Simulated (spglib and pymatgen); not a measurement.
Simulated powder pattern, Cu Kα, λ = 1.54184 Å (kinematic, ideal powder, no thermal factors, no anomalous dispersion; the 14 strongest lines at most, above 1 %, up to 2θ = 90°):

```
2θ (°)  I/Imax (%)
------  ----------
29.55          7.9
34.90          2.4
40.52           25
43.98           27
46.36          100
54.53          2.0
57.33          1.2
61.33           14
72.54          1.7
73.70           15
81.34          1.4
82.57           17
87.66          2.3
89.99           18
```

Question: Pick the candidate that matches the pattern.
(A) Nb3Si, I-4 (No. 82), a = b = 10.3529 Å, c = 5.1662 Å, α = β = γ = 90.00°
(B) NbCo2, P6₃/mmc (No. 194), a = b = 4.7815 Å, c = 7.7651 Å, α = β = 90.00°, γ = 120.00°
(C) NbP, I4₁md (No. 109), a = b = 3.3498 Å, c = 11.4802 Å, α = β = γ = 90.00°
(D) NbCo3, P6₃/mmc (No. 194), a = b = 5.1416 Å, c = 4.1179 Å, α = β = 90.00°, γ = 120.00°

Answer: D, NbCo3, P6₃/mmc (No. 194), a = b = 5.1416 Å, c = 4.1179 Å, α = β = 90.00°, γ = 120.00°

Other candidates: NbCo2, DFT-relaxed, Materials Project mp-1101983; Nb3Si, DFT-relaxed, Materials Project mp-1205390; NbP, DFT-relaxed, Materials Project mp-9339.

The structure is the DFT-relaxed one (GGA, GGA+U or r2SCAN) of Materials Project entry mp-977426. Analysis: spglib and pymatgen, 0.01 Å.
